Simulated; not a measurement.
Unnamed-code run on Al₃Sc (P4mm, 4 atoms in the cell): self-consistent single point.

Method of the run: PBE (plane waves, PAW; the unnamed code).

The change in words: lattice scaled by 0.98; basis.ecutwfc: 420 eV → 380 eV. Reference geometry:
```yaml
crystal:
  lattice:
    - [4.08770, 0.00000, 0.00000]
    - [0.00000, 4.08770, 0.00000]
    - [0.00000, 0.00000, 4.08770]
  atoms:
    - { symbol: Sc, position: [0.00000, 0.00000, 0.01223] }
    - { symbol: Al, position: [0.00000, 0.50000, 0.50000] }
    - { symbol: Al, position: [0.50000, 0.00000, 0.50000] }
    - { symbol: Al, position: [0.50000, 0.50000, 0.00000] }
```

Reference input (self-consistent single point, DFT, PBE, plane waves, default PAW files): basis.ecutwfc = 420 eV; kpoints.mp_grid.grid = 8 8 8; hamiltonian.xc = pbe; hamiltonian.pseudopotentials = {kind: paw} (the program's default PAW files); scf.occupations.method = fermi_dirac; scf.occupations.width = 0.1 eV. This run's input differs from it in these lines:

Input for the unnamed code:
```diff
@@ -3,5 +3,5 @@
   lattice:
-    - [4.087700, 0.000000, 0.000000]
-    - [0.000000, 4.087700, 0.000000]
-    - [0.000000, 0.000000, 4.087700]
+    - [4.005946, 0.000000, 0.000000]
+    - [0.000000, 4.005946, 0.000000]
+    - [0.000000, 0.000000, 4.005946]
   atoms:
@@ -12,3 +12,3 @@
 basis:
-  ecutwfc: 420.0
+  ecutwfc: 380.0
 kpoints:
```

The program printed (abridged):

```
SCF iter   1: F=—  HF=-3750.029878 eV  |F-HF|=—  |Δ(HF+E_count)|=         —  Δρ=2.97e-3  dr2=1.71e-2  ethr=1.77e-3  ⟨swp⟩=5.3  Hψ=6086  notcnv=0
all-band conjugate gradients solve this SCF's bands
preconditioner: auto → Kerker (q_TF=auto, 2.246 Å⁻¹)
SCF iter   2: F=—  HF=-3750.026639 eV  |F-HF|=—  |Δ(HF+E_count)|=   3.24e-3  Δρ=1.58e-3  dr2=4.07e-3  ethr=8.53e-5  ⟨swp⟩=1.0  Hψ=1650  notcnv=0
SCF iter   3: F=—  HF=-3750.025521 eV  |F-HF|=—  |Δ(HF+E_count)|=   1.12e-3  Δρ=5.51e-4  dr2=5.13e-4  ethr=2.04e-5  ⟨swp⟩=2.3  Hψ=1496  notcnv=0
SCF iter   4: F=—  HF=-3750.025376 eV  |F-HF|=—  |Δ(HF+E_count)|=   1.45e-4  Δρ=1.03e-4  dr2=6.84e-6  ethr=2.56e-6  ⟨swp⟩=2.0  Hψ=1456  notcnv=0
SCF iter   5: F=—  HF=-3750.025480 eV  |F-HF|=—  |Δ(HF+E_count)|=   1.04e-4  Δρ=1.66e-5  dr2=1.22e-7  ethr=3.42e-8  ⟨swp⟩=2.2  Hψ=1465  notcnv=0
SCF iter   6: F=-3750.025480 eV  HF=-3750.025480 eV  |F-HF|=3.67e-10  |Δ(HF+E_count)|=   3.45e-8  Δρ=2.69e-6  dr2=3.10e-9  ethr=5.00e-10  ⟨swp⟩=4.0  Hψ=3888  notcnv=0
SCF 1 converged in 6 iterations: F = -3750.025480 eV  dr2 = 3.10e-9
Free energy (F): -3750.025480 eV
Internal energy: -3749.984252 eV  (E = F + TS)
E sigma→0 (E₀):  -3750.004866 eV
Entropy (-TS):   -0.041228 eV (-10.307 meV/atom)
Fermi energy:    9.951315 eV
--- Forces (eV/Å), atoms counted from 1 ---
  atom   1  Sc    -0.00000000     0.00000000    -0.56354223
  atom   2  Al     0.00000000     0.00000000     0.25508769
  atom   3  Al     0.00000000     0.00000000     0.25508769
  atom   4  Al     0.00000000     0.00000000     0.05336507
--- Stress (GPa, compression-positive) ---
        7.560589       0.000000      -0.000000
        0.000000       7.560589       0.000000
       -0.000000       0.000000       7.567670
  P = ⅓ Tr σ = 7.5629 GPa (75.629 kbar)
  The stress holds the Pulay correction. Without it, at fixed plane waves, as pw.x and ABINIT print it: P = 7.3566 GPa
```

The run converged in 6 iterations. Against the reference run the free energy rises by 28.9 meV/atom, the pressure goes from 1.32 to 7.56 GPa and the largest force goes from 0.485 to 0.564 eV/Å.

The starting cell has typed, rounded lattice constants, without a prior relaxation at this level. Its lattice was rescaled by up to half a per cent. One atom was moved a little off its site on purpose. For this run, on top of that: lattice scaled by 0.98. The unnamed code's pressure includes its estimate of the finite-basis (Pulay) stress. The cutoff lies below the one recommended for these files.
